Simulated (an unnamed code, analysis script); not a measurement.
**BaMn2As2: non-collinear orders**

Do the moments of BaMn2As2 prefer to cant? Several patterns are started on spinors.

Main program and level: unnamed code; PBEsol, PAW set soft_1 (files made for PBE).

**Measured values to reproduce.**

“Short- and long-range magnetic order in LaMnAsO” (2015, arxiv:1512.07085) quotes from earlier work for BaMn2As2 (literature sample): moment (ordered moment per Mn at low temperature) 3.88 ± 0.04 μB [literature value in a comparison table; exact low temperature not stated].

Report form: the programs' logs are mostly left out.

### Step 1. Starting point

Symmetry: I4/mmm, No. 139, tetragonal system. The conventional cell has a = 4.264 Å, b = 4.264 Å, c = 13.381 Å, α = 90.00°, β = 90.00°, γ = 90.00°. Nearest to Ba lie 8 As at 3.54 Å. Nearest to Mn lie 4 As at 2.61 Å. Nearest to As lie 4 Mn at 2.61 Å and 4 Ba at 3.54 Å. Farther neighbours are not listed.

The cell comes from the Materials Project, a database of computed structures, and the real compound, where it exists, may take another one.

The cell of this run holds 10 atoms, 4 of them with a starting moment; values «a cell» refer to the cell of the run in question.

### Step 2. Two spin channels first

A collinear run comes first: it shows whether moments survive, and how large they are.

Input file input.yaml:

```yaml
crystal:
  lattice:
    - [-4.263679509, 4.263679509, 0.0]
    - [4.263679509, 4.263679509, 0.0]
    - [2.1318397545, -2.1318397545, -6.6904855244]
  atoms:
    - { symbol: Ba, position: [0.0, 0.0, 0.0] }
    - { symbol: Ba, position: [0.5, 0.5, 0.0] }
    - { symbol: Mn, position: [0.0, 0.25, 0.5], spin: 3.5 }
    - { symbol: Mn, position: [0.5, 0.75, 0.5], spin: 3.5 }
    - { symbol: Mn, position: [0.5, 0.25, 0.5], spin: 3.5 }
    - { symbol: Mn, position: [0.0, 0.75, 0.5], spin: 3.5 }
    - { symbol: As, position: [0.36192328, 0.0, 0.72384656] }
    - { symbol: As, position: [0.86192328, 0.5, 0.72384656] }
    - { symbol: As, position: [0.63807672, 0.0, 0.27615344] }
    - { symbol: As, position: [0.13807672, 0.5, 0.27615344] }
magnetization:
  spin_polarized: true
kpoints:
  mp_grid: { grid: [4, 4, 4] }
hamiltonian:
  xc: pbesol
  pseudopotentials: { kind: paw, paw: { folder: soft_1 }, xc_functional: pbe }
scf:
  occupations: { method: fermi_dirac, width: 0.05 }
  max_iter: 120
  convergence: { dr2_threshold: 1.0e-08 }
  lower_state_search: "off"
output:
  write_density: true
  write_potential: true
  elf: true
  volumetric_format: npy
```

On the command line:

```console
> dft run input.yaml --threads 2 --pin off --max-ram 5632MiB --backend cpu --events-out ev --progress --plain --runs-dir out
```

Wall time 37 s (2 threads of Arm Neoverse V2, shared host); peak memory 0.99 GiB; 72 s of CPU time.

Spin moment in the atom's sphere by atom:

```tsv
atom	spin moment in the atom's sphere (μB)
Ba1	0.05
Ba2	0.05
Mn3	3.60
Mn4	3.60
Mn5	3.60
Mn6	3.60
As7	-0.06
As8	-0.06
As9	-0.06
As10	-0.06
```

Tables count atoms from 1; parts of the log count from 0.

The run ends ferromagnetic, with a net moment of 15.6 μB a cell. Only this order was typed.

Spin density in the ac plane at fractional y = 0.000, with atoms of Ba and As within 0.2 Å of it.

Ten even steps from '_' (-3.06 × 1e-2 e/Å³) to '@' (2.03 × 1e-2 e/Å³), each cell a mean:
```
********##################********
**********############************
************######************++++
++++++++++**####**++++++++++++++++
++++++====**##**======++++++++++++
++++==----**##==::--++++++++++++++
**++--....----..::==******++++++**
##**==..______::==**####**++++**##
@@##++--....::++##%%%%##++++++##%%
@@%%**==----++%%@@@@%%++====++##@@
@@%%**++==++##@@@@##++--..::==##@@
%%##**++++**%%%%**==::____..--++##
##**++++++**##**==::........::==**
**++++++++**++==::::==**==::--==++
++++++++++++++==--==####==--==++++
++++++++++++++++++**##**++++++++++
++++++++**********######********++
****************########**********
**********################********
********####################******
```
Columns run along a (6.0 Å), rows up along c (7.3 Å). Atoms in or near the plane, at fractional coordinates: Ba at (0.00, 0.00), As at (0.36, 0.72), As at (0.64, 0.28).

Valence density in the ac plane at fractional y = 0.000, with atoms of Ba and As within 0.2 Å of it. It is the smooth field of the valence electrons, not physical close to the nuclei.

Values in e/Å³, 11 rows by 16 columns, each cell a mean:
```
 1  1  1  0  0  0  0  0  0  0  0  0  0  1  1  1
 1  0  0  0  0  1  1  1  0  0  0  0  0  0  1  1
 0  0  0  0  2 15 21  6  1  0  0  0  0  0  0  0
 0  0  0  1  4 14 10  1  0  0  0  0  0  0  0  0
 0  0  0  0  1  1  0  0  0  0  0  0  0  0  0  0
 0  0  0  0  0  0  0  0  0  0  0  0  0  0  0  0
 0  0  0  0  0  0  0  0  0  0  1  1  1  0  0  0
 0  0  0  0  0  0  0  0  1  9 25 13  1  0  0  0
 0  0  0  0  0  0  0  0  2  9 11  3  0  0  0  0
 1  1  1  0  0  0  0  0  0  0  0  0  0  0  0  1
 1  1  1  0  0  0  0  0  0  0  0  0  0  0  1  1
```
Columns run along a (6.0 Å), rows up along c (7.3 Å). Atoms in or near the plane, at fractional coordinates: Ba at (0.00, 0.00), As at (0.36, 0.72), As at (0.64, 0.28).

ELF in the ac plane at fractional y = 0.000, with atoms of Ba and As within 0.2 Å of it. It is the smooth field of the valence electrons, not physical close to the nuclei.

Ten even steps from '0' (0.01) to '9' (0.86), each cell a mean:
```
17951123332116970
89611577775116997
95225888886215899
31258755787302565
01577412677300110
14775102676310000
35775225774211111
35676567653221122
34566665432222222
23455543333444432
22333332345666543
22222223467666754
22111235676446764
10001246762026763
00000157741147741
23320157753477520
89862158877885214
99983147888752269
34993024555411697
02982012222104981
```
Columns run along a (6.0 Å), rows up along c (7.3 Å). Atoms in or near the plane, at fractional coordinates: Ba at (0.00, 0.00), As at (0.36, 0.72), As at (0.64, 0.28).

### Step 3. The same state on a denser mesh

Levels at the Fermi energy are partly filled, so moments and energy differences can hang on the k-mesh, and the state is solved again on a denser one.

input.yaml, the sections that differ from step 2:

```yaml
crystal:
  lattice:
    - [-4.263679509, 4.263679509, 0.0]
    - [4.263679509, 4.263679509, 0.0]
    - [2.1318397545, -2.1318397545, -6.6904855244]
  atoms:
    - { symbol: Ba, position: [0.0, 0.0, 0.0] }
    - { symbol: Ba, position: [0.5, 0.5, 0.0] }
    - { symbol: Mn, position: [0.0, 0.25, 0.5], spin: 3.6 }
    - { symbol: Mn, position: [0.5, 0.75, 0.5], spin: 3.6 }
    - { symbol: Mn, position: [0.5, 0.25, 0.5], spin: 3.6 }
    - { symbol: Mn, position: [0.0, 0.75, 0.5], spin: 3.6 }
    - { symbol: As, position: [0.36192328, 0.0, 0.72384656] }
    - { symbol: As, position: [0.86192328, 0.5, 0.72384656] }
    - { symbol: As, position: [0.63807672, 0.0, 0.27615344] }
    - { symbol: As, position: [0.13807672, 0.5, 0.27615344] }
kpoints:
  mp_grid: { grid: [7, 7, 7] }
basis:
  ecutwfc: 420.0
checkpoint:
  read: start
  write: ck
  compress: false
  write_wavefunctions: false
  write_every: 100000
# magnetization, hamiltonian, scf: as in step 2
# output: removed
```

On the command line:

```console
> dft run input.yaml --threads 4 --pin off --max-ram 11264MiB --backend cpu --events-out ev --progress --plain --runs-dir out
```

Elapsed: 35 s, on 4 threads; peak memory 2 GiB.

Spin moment in the atom's sphere by atom:

```tsv
atom	spin moment in the atom's sphere (μB)
Ba1	0.05
Ba2	0.05
Mn3	3.60
Mn4	3.60
Mn5	3.60
Mn6	3.60
As7	-0.06
As8	-0.06
As9	-0.06
As10	-0.06
```

The run ends ferromagnetic, with a net moment of 15.6 μB a cell, against 15.6 μB on the first mesh.

Signs and angles in the names of the patterns follow the order of the magnetic atoms in the input, which need not be their order in space.

In the spinor runs that follow the search for lower states is off.

### Step 4. Start: ferro

The parallel pattern comes first.

input.yaml, the sections that differ from step 3:

```yaml
crystal:
  lattice:
    - [-4.263679509, 4.263679509, 0.0]
    - [4.263679509, 4.263679509, 0.0]
    - [2.1318397545, -2.1318397545, -6.6904855244]
  atoms:
    - { symbol: Ba, position: [0.0, 0.0, 0.0] }
    - { symbol: Ba, position: [0.5, 0.5, 0.0] }
    - { symbol: Mn, position: [0.0, 0.25, 0.5], spin: 3.6, spin_axis: [0.0, 0.0, 1.0] }
    - { symbol: Mn, position: [0.5, 0.75, 0.5], spin: 3.6, spin_axis: [0.0, 0.0, 1.0] }
    - { symbol: Mn, position: [0.5, 0.25, 0.5], spin: 3.6, spin_axis: [0.0, 0.0, 1.0] }
    - { symbol: Mn, position: [0.0, 0.75, 0.5], spin: 3.6, spin_axis: [0.0, 0.0, 1.0] }
    - { symbol: As, position: [0.36192328, 0.0, 0.72384656] }
    - { symbol: As, position: [0.86192328, 0.5, 0.72384656] }
    - { symbol: As, position: [0.63807672, 0.0, 0.27615344] }
    - { symbol: As, position: [0.13807672, 0.5, 0.27615344] }
magnetization:
  noncollinear: true
# kpoints, hamiltonian, scf, basis: as in step 3
# checkpoint: removed
```

On the command line:

```console
> dft run input.yaml --threads 2 --pin off --max-ram 5632MiB --backend cpu --events-out ev --progress --plain --runs-dir out
```

Wall time 7.5 min (2 threads); peak memory 3.9 GiB; 15 min of CPU time.

It ends ferromagnetic; the largest site carries 3.60 μB.

Spin moment in the atom's sphere by atom:

```tsv
atom	x (μB)	y (μB)	z (μB)	size
Ba1	0.00	0.00	0.05	0.05
Ba2	0.00	0.00	0.05	0.05
Mn3	0.00	0.00	3.60	3.60
Mn4	0.00	0.00	3.60	3.60
Mn5	0.00	0.00	3.60	3.60
Mn6	0.00	0.00	3.60	3.60
As7	0.00	0.00	-0.06	0.06
As8	0.00	0.00	-0.06	0.06
As9	0.00	0.00	-0.06	0.06
As10	0.00	0.00	-0.06	0.06
```

### Step 5. Start: 90 degrees in a plane

A symmetric pattern; a run keeps it where it is stationary.

input.yaml, the sections that differ from step 4:

```yaml
crystal:
  lattice:
    - [-4.263679509, 4.263679509, 0.0]
    - [4.263679509, 4.263679509, 0.0]
    - [2.1318397545, -2.1318397545, -6.6904855244]
  atoms:
    - { symbol: Ba, position: [0.0, 0.0, 0.0] }
    - { symbol: Ba, position: [0.5, 0.5, 0.0] }
    - { symbol: Mn, position: [0.0, 0.25, 0.5], spin: 3.6, spin_axis: [1.0, 0.0, 0.0] }
    - { symbol: Mn, position: [0.5, 0.75, 0.5], spin: 3.6, spin_axis: [0.0, 1.0, 0.0] }
    - { symbol: Mn, position: [0.5, 0.25, 0.5], spin: 3.6, spin_axis: [-1.0, 0.0, 0.0] }
    - { symbol: Mn, position: [0.0, 0.75, 0.5], spin: 3.6, spin_axis: [0.0, -1.0, 0.0] }
    - { symbol: As, position: [0.36192328, 0.0, 0.72384656] }
    - { symbol: As, position: [0.86192328, 0.5, 0.72384656] }
    - { symbol: As, position: [0.63807672, 0.0, 0.27615344] }
    - { symbol: As, position: [0.13807672, 0.5, 0.27615344] }
output:
  write_density: true
  write_potential: true
  elf: true
  volumetric_format: npy
# kpoints, hamiltonian, scf, basis, magnetization: as in step 4
```

It took 19 min on 2 threads; peak memory 3.9 GiB; 38 min of CPU time.

It ends antiferromagnetic; the largest site carries 3.68 μB.

Spin moment in the atom's sphere by atom:

```tsv
atom	x (μB)	y (μB)	z (μB)	size
Ba1	0.00	0.00	0.00	0.00
Ba2	0.00	0.00	0.00	0.00
Mn3	2.60	2.60	0.00	3.68
Mn4	2.60	2.60	0.00	3.68
Mn5	-2.60	-2.60	0.00	3.68
Mn6	-2.60	-2.60	0.00	3.68
As7	0.00	0.00	0.00	0.00
As8	0.00	0.00	0.00	0.00
As9	0.00	0.00	0.00	0.00
As10	0.00	0.00	0.00	0.00
```

### Step 6. Start: random 2

Random directions favour no pattern, so the moments can find one that was not thought of.

input.yaml, the sections that differ from step 5:

```yaml
crystal:
  lattice:
    - [-4.263679509, 4.263679509, 0.0]
    - [4.263679509, 4.263679509, 0.0]
    - [2.1318397545, -2.1318397545, -6.6904855244]
  atoms:
    - { symbol: Ba, position: [0.0, 0.0, 0.0] }
    - { symbol: Ba, position: [0.5, 0.5, 0.0] }
    - { symbol: Mn, position: [0.0, 0.25, 0.5], spin: 3.6, spin_axis: [0.396176, -0.23336, 0.888025] }
    - { symbol: Mn, position: [0.5, 0.75, 0.5], spin: 3.6, spin_axis: [0.670726, 0.737181, 0.0818] }
    - { symbol: Mn, position: [0.5, 0.25, 0.5], spin: 3.6, spin_axis: [0.739689, -0.395823, 0.544229] }
    - { symbol: Mn, position: [0.0, 0.75, 0.5], spin: 3.6, spin_axis: [-0.368959, -0.313578, 0.87495] }
    - { symbol: As, position: [0.36192328, 0.0, 0.72384656] }
    - { symbol: As, position: [0.86192328, 0.5, 0.72384656] }
    - { symbol: As, position: [0.63807672, 0.0, 0.27615344] }
    - { symbol: As, position: [0.13807672, 0.5, 0.27615344] }
# kpoints, hamiltonian, scf, basis, magnetization: as in step 5
# output: removed
```

Elapsed: 38 min, on 2 threads; peak memory 4.8 GiB; 77 min of CPU time.

It ends antiferromagnetic; the largest site carries 3.68 μB.

Spin moment in the atom's sphere by atom:

```tsv
atom	x (μB)	y (μB)	z (μB)	size
Ba1	0.00	0.00	0.00	0.00
Ba2	0.00	0.00	0.00	0.00
Mn3	1.48	3.34	0.43	3.68
Mn4	1.48	3.34	0.43	3.68
Mn5	-1.48	-3.34	-0.43	3.68
Mn6	-1.48	-3.34	-0.43	3.68
As7	0.00	0.00	0.00	0.00
As8	0.00	0.00	0.00	0.00
As9	0.00	0.00	0.00	0.00
As10	0.00	0.00	0.00	0.00
```

### Step 7. Start: tetrahedral

input.yaml, the sections that differ from step 6:

```yaml
crystal:
  lattice:
    - [-4.263679509, 4.263679509, 0.0]
    - [4.263679509, 4.263679509, 0.0]
    - [2.1318397545, -2.1318397545, -6.6904855244]
  atoms:
    - { symbol: Ba, position: [0.0, 0.0, 0.0] }
    - { symbol: Ba, position: [0.5, 0.5, 0.0] }
    - { symbol: Mn, position: [0.0, 0.25, 0.5], spin: 3.6, spin_axis: [0.57735, 0.57735, 0.57735] }
    - { symbol: Mn, position: [0.5, 0.75, 0.5], spin: 3.6, spin_axis: [0.57735, -0.57735, -0.57735] }
    - { symbol: Mn, position: [0.5, 0.25, 0.5], spin: 3.6, spin_axis: [-0.57735, 0.57735, -0.57735] }
    - { symbol: Mn, position: [0.0, 0.75, 0.5], spin: 3.6, spin_axis: [-0.57735, -0.57735, 0.57735] }
    - { symbol: As, position: [0.36192328, 0.0, 0.72384656] }
    - { symbol: As, position: [0.86192328, 0.5, 0.72384656] }
    - { symbol: As, position: [0.63807672, 0.0, 0.27615344] }
    - { symbol: As, position: [0.13807672, 0.5, 0.27615344] }
# kpoints, hamiltonian, scf, basis, magnetization: as in step 6
```

Run time: 21 min. Hardware: 2 threads; peak memory 3.9 GiB.

It ends antiferromagnetic; the largest site carries 3.68 μB.

Spin moment in the atom's sphere by atom:

```tsv
atom	x (μB)	y (μB)	z (μB)	size
Ba1	0.00	0.00	0.00	0.00
Ba2	0.00	0.00	0.00	0.00
Mn3	3.68	0.00	0.00	3.68
Mn4	3.68	0.00	0.00	3.68
Mn5	-3.68	0.00	0.00	3.68
Mn6	-3.68	0.00	0.00	3.68
As7	0.00	0.00	0.00	0.00
As8	0.00	0.00	0.00	0.00
As9	0.00	0.00	0.00	0.00
As10	0.00	0.00	0.00	0.00
```

### Step 8. Start: collinear +-+-

input.yaml, the sections that differ from step 7:

```yaml
crystal:
  lattice:
    - [-4.263679509, 4.263679509, 0.0]
    - [4.263679509, 4.263679509, 0.0]
    - [2.1318397545, -2.1318397545, -6.6904855244]
  atoms:
    - { symbol: Ba, position: [0.0, 0.0, 0.0] }
    - { symbol: Ba, position: [0.5, 0.5, 0.0] }
    - { symbol: Mn, position: [0.0, 0.25, 0.5], spin: 3.6, spin_axis: [0.0, 0.0, 1.0] }
    - { symbol: Mn, position: [0.5, 0.75, 0.5], spin: 3.6, spin_axis: [0.0, 0.0, -1.0] }
    - { symbol: Mn, position: [0.5, 0.25, 0.5], spin: 3.6, spin_axis: [0.0, 0.0, 1.0] }
    - { symbol: Mn, position: [0.0, 0.75, 0.5], spin: 3.6, spin_axis: [0.0, 0.0, -1.0] }
    - { symbol: As, position: [0.36192328, 0.0, 0.72384656] }
    - { symbol: As, position: [0.86192328, 0.5, 0.72384656] }
    - { symbol: As, position: [0.63807672, 0.0, 0.27615344] }
    - { symbol: As, position: [0.13807672, 0.5, 0.27615344] }
# kpoints, hamiltonian, scf, basis, magnetization: as in step 7
```

Elapsed: 8 min, on 2 threads; peak memory 3.9 GiB.

It ends antiferromagnetic; the largest site carries 3.68 μB.

### Step 9. Start: random 1

input.yaml, the sections that differ from step 8:

```yaml
crystal:
  lattice:
    - [-4.263679509, 4.263679509, 0.0]
    - [4.263679509, 4.263679509, 0.0]
    - [2.1318397545, -2.1318397545, -6.6904855244]
  atoms:
    - { symbol: Ba, position: [0.0, 0.0, 0.0] }
    - { symbol: Ba, position: [0.5, 0.5, 0.0] }
    - { symbol: Mn, position: [0.0, 0.25, 0.5], spin: 3.6, spin_axis: [-0.058445, -0.770152, -0.635177] }
    - { symbol: Mn, position: [0.5, 0.75, 0.5], spin: 3.6, spin_axis: [0.765976, 0.55703, 0.320933] }
    - { symbol: Mn, position: [0.5, 0.25, 0.5], spin: 3.6, spin_axis: [-0.733071, 0.664013, -0.147289] }
    - { symbol: Mn, position: [0.0, 0.75, 0.5], spin: 3.6, spin_axis: [0.971557, 0.206594, -0.115738] }
    - { symbol: As, position: [0.36192328, 0.0, 0.72384656] }
    - { symbol: As, position: [0.86192328, 0.5, 0.72384656] }
    - { symbol: As, position: [0.63807672, 0.0, 0.27615344] }
    - { symbol: As, position: [0.13807672, 0.5, 0.27615344] }
# kpoints, hamiltonian, scf, basis, magnetization: as in step 8
```

Wall time 43 min (2 threads); peak memory 4.8 GiB.

The run was cut off at the time left to it in the session, and no result is taken from it.

### Step 10. Ranking

The last two columns average e·e over the pairs of the two nearest shells of magnetic atoms: 1 is parallel, −1 opposed.

The states reached:

```tsv
start	final state	energy (meV/magnetic atom)	net moment (μB/cell)	mean moment (μB)	least moment (μB)	typed angles to the first (deg)	final angles to the first (deg)	triple product of the first three	mean cosine, nearest magnetic neighbours	second shell
ferro	ferromagnetic	374	15.58	3.602	3.602	0 0 0	0 0 0	0	1	1
90 degrees in a plane	antiferromagnetic	0	0	3.676	3.676	90 180 90	0 180 180	0	-1	1
random 2	antiferromagnetic	0	2.00e-4	3.676	3.676	80 30 45	0 180 180	0	-1	1
tetrahedral	antiferromagnetic	0	0	3.676	3.676	109 109 109	0 180 180	0	-1	1
collinear +-+-	antiferromagnetic	130	0	3.682	3.682	180 0 180	180 0 180	0	0	-1
```

### Step 11. Outcome

```
lowest state found                                    : antiferromagnetic
mean cosine between nearest magnetic neighbours there : -1.0
net moment of the lowest state                        : 0 μB a cell
mean moment in the lowest state                       : 3.68 μB
```

The lowest state found is antiferromagnetic, reached from the start «90 degrees in a plane», 130 meV a magnetic atom under the next one (antiferromagnetic). 3 of the 5 converged starts end within 0.1 meV of the lowest. 3 starts left the typed angles, so their energies belong to the state reached. No result came from «random 1». Without spin–orbit coupling only the angles between moments count. Only the listed patterns were tried. The 6 spinor runs took 2.3 h of wall time, added up. Computed site moments are spin alone, inside a sphere; measured ones hold the orbital part and are lowered by fluctuations. Energies are free energies at a smearing of 0.05 eV, and with partly filled levels differences shift, at times strongly, as the smearing goes to zero. In doubt: the program's search for lower states was switched off, so a lower magnetic state than those reached may exist.

Comparison with the measured values:

| quantity | measured | PBEsol, PAW set soft_1 (files made for PBE) |
| --- | --- | --- |
| moment (Mn) (μB) | 3.88 | 3.68 (-5.2 %) |

Measured values from arxiv:1512.07085 (2015).

Verdict: The moment is off by -5.2 %. No cell relaxation is part of this session.

[Logs and program files are shortened in this print: banners, set-up blocks, solver, clock and traceback lines can be left out without a mark of their own.]

[Logs are printed without paths, hosts, clocks, repeated set-up lines and the standing remarks that a program may print on its own settings, such as how far it seeks lower states.]

[Hosts, paths, dates, database ids (printed as entryN), source tags and the programs' standing remarks are cut or masked in the printed files.]
